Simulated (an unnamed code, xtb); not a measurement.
The molecule NiSe, closed-shell singlet (lowest of 2S+1 = 1, 3, 5 at CCSD(T)/def2-TZVPP on PBE0 minima; our sources give no spin for the ground state, which may be another). No spin–orbit coupling. Ni is treated without relativity. Se is treated without relativity. The T1 diagnostic near the minimum is 0.117, so single-reference values are doubtful.

Constants: fifth-degree fit in 1/R to seven points, most abundant isotopes. In def2 and cc sets the state is the lowest found near the PBE0 minimum, followed along R. The singlet is held restricted.

The values were computed with the unnamed code (Gaussian basis) for Hartree–Fock, density functionals and correlated methods; xtb for the GFN methods. Values without a source in brackets are computed.

Task: What bond length and harmonic frequency does GFN2-xTB give?

Result: r_e = 2.077 Å, ω_e = 299 cm⁻¹.

Task: What bond length and harmonic frequency does r2SCAN/def2-TZVPP give?

Result: r_e = 2.080 Å, ω_e = 383 cm⁻¹.

Task: What bond length and harmonic frequency does BHLYP/def2-TZVPP give?

Result: r_e = 2.082 Å, ω_e = 395 cm⁻¹.

The unnamed code is a quantum-chemistry and plane-wave program.
